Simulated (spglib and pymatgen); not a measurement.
K2VH2OF5: one structure

```yaml
crystal:
  lattice:
    - [4.93520, -4.05874, 0.00000]
    - [4.93520, 4.05874, 0.00000]
    - [-0.87679, 0.00000, 7.96634]
  atoms:
    - { symbol: K, position: [0.69744, 0.70092, 0.53456] }
    - { symbol: K, position: [0.30256, 0.29908, 0.46544] }
    - { symbol: K, position: [0.29908, 0.30256, 0.96544] }
    - { symbol: K, position: [0.70092, 0.69744, 0.03456] }
    - { symbol: V, position: [0.20273, 0.79727, 0.75000] }
    - { symbol: V, position: [0.79727, 0.20273, 0.25000] }
    - { symbol: H, position: [0.90143, 0.15099, 0.65513] }
    - { symbol: H, position: [0.09857, 0.84901, 0.34487] }
    - { symbol: H, position: [0.84901, 0.09857, 0.84487] }
    - { symbol: H, position: [0.15099, 0.90143, 0.15513] }
    - { symbol: O, position: [0.94319, 0.05681, 0.75000] }
    - { symbol: O, position: [0.05681, 0.94319, 0.25000] }
    - { symbol: F, position: [0.54972, 0.45028, 0.25000] }
    - { symbol: F, position: [0.45028, 0.54972, 0.75000] }
    - { symbol: F, position: [0.61536, 0.01332, 0.31042] }
    - { symbol: F, position: [0.38464, 0.98668, 0.68958] }
    - { symbol: F, position: [0.98668, 0.38464, 0.18958] }
    - { symbol: F, position: [0.01332, 0.61536, 0.81042] }
    - { symbol: F, position: [0.72213, 0.13237, 0.01124] }
    - { symbol: F, position: [0.27787, 0.86763, 0.98876] }
    - { symbol: F, position: [0.86763, 0.27787, 0.48876] }
    - { symbol: F, position: [0.13237, 0.72213, 0.51124] }
```

Q: Give it as an XYZ file.

A: 
```xyz
22
Lattice="4.9352 -4.0587 0.0000 4.9352 4.0587 0.0000 -0.8768 0.0000 7.9663" Properties=species:S:1:pos:R:3 pbc="T T T"
K      6.4325     0.0141     4.2585
K      2.5611    -0.0141     3.7079
K      2.1227     0.0141     7.6910
K      6.8709    -0.0141     0.2753
V      4.2776     2.4131     5.9748
V      4.7160    -2.4131     1.9916
H      4.6195    -3.0458     5.2190
H      4.3741     3.0458     2.7473
H      3.9357    -3.0458     6.7305
H      5.0579     3.0458     1.2358
O      4.2776    -3.5976     5.9748
O      4.7160     3.5976     1.9916
F      4.7160    -0.4036     1.9916
F      4.2776     0.4036     5.9748
F      2.8305    -2.4435     2.4729
F      6.1631     2.4435     5.4934
F      6.6015    -2.4435     1.5103
F      2.3921     2.4435     6.4561
F      4.2073    -2.3937     0.0895
F      4.7863     2.3937     7.8768
F      5.2247    -2.3937     3.8936
F      3.7689     2.3937     4.0727
```

Structure: Materials Project mp-23839, relaxed with DFT. Analysis: spglib and pymatgen, 0.01 Å.
